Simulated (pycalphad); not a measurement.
## Effect of Al content in Mg-Zn-Cu-Al

All values are pycalphad results on the COST 507 light-alloy database (1999) (1 atm), not direct measurements. These are 1990s assessments: newer ones move some temperatures and phases. Not assessed as a whole: an extrapolation from subsystems, which can miss ternary compounds. Amounts are mole fractions of atoms.

Q: One of these alloys has its liquidus at 778 K, its solidus at 680 K, and holds HCP_A3 0.65, QPHASE 0.30, ALMG_GAMMA 0.05 at 550 K. Which?
A. Mg-0.82Zn-5.55Cu-11.64Al (at.%)
B. Mg-0.82Zn-5.55Cu-4.37Al (at.%)
C. Mg-0.82Zn-5.55Cu-5.82Al (at.%)
D. Mg-0.82Zn-5.55Cu-17.46Al (at.%)

A: D, Mg-0.82Zn-5.55Cu-17.46Al (at.%). The others: Mg-0.82Zn-5.55Cu-4.37Al (at.%), liquidus 850, solidus 766; Mg-0.82Zn-5.55Cu-5.82Al (at.%), liquidus 843, solidus 758; Mg-0.82Zn-5.55Cu-11.64Al (at.%), liquidus 814, solidus 718

Database names, with the compositions (at.%) that they take in these runs: QPHASE: Al 44 Mg 37 Cu 19; ALMG_GAMMA: Mg 59 Al 36 Zn 5. HCP_A3 is hcp.
